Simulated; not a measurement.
Molecule: Au$_{3}$, net charge 0, doublet state. The spin state was set by rule; other spins were not relaxed. 
Structure (B3LYP-D3(BJ)/def2-TZVP minimum search):
```
Au
Au 1 2.6399
Au 1 2.6399 2 70.72
```
Charge 0, spin multiplicity 2.

Computed values are from the program. Correlated levels leave the core frozen unless marked. UHF or UKS for open shells. Spin-orbit coupling is left out. The frozen core is the preceding noble-gas configuration, with the filled d and f shells of earlier blocks. Past Kr the def2 sets carry scalar-relativistic core potentials. CBS(X,Y): correlation extrapolated as X^-3; Hartree-Fock from the larger set. [CCSD(T)-MP2]/basis is that difference in the basis named.

* **atomisation energy De**: 77.7 kcal/mol at RI-MP2/CBS(def2-TZVPPD,def2-QZVPPD)+[CCSD(T)-MP2]/def2-SVPD
* **vertical ionisation energy (to the singlet)**: 7.05 eV at RI-MP2/CBS(def2-TZVPPD,def2-QZVPPD)+[CCSD(T)-MP2]/def2-SVPD
* **total energy**: -405.7014 Eh at RI-MP2/CBS(def2-TZVPPD,def2-QZVPPD)+[CCSD(T)-MP2]/def2-SVPD
* **dipole moment**: 0.95 D at CCSD(T)/def2-SVPD
* **T1 diagnostic**: 0.024 at CCSD/def2-SVPD
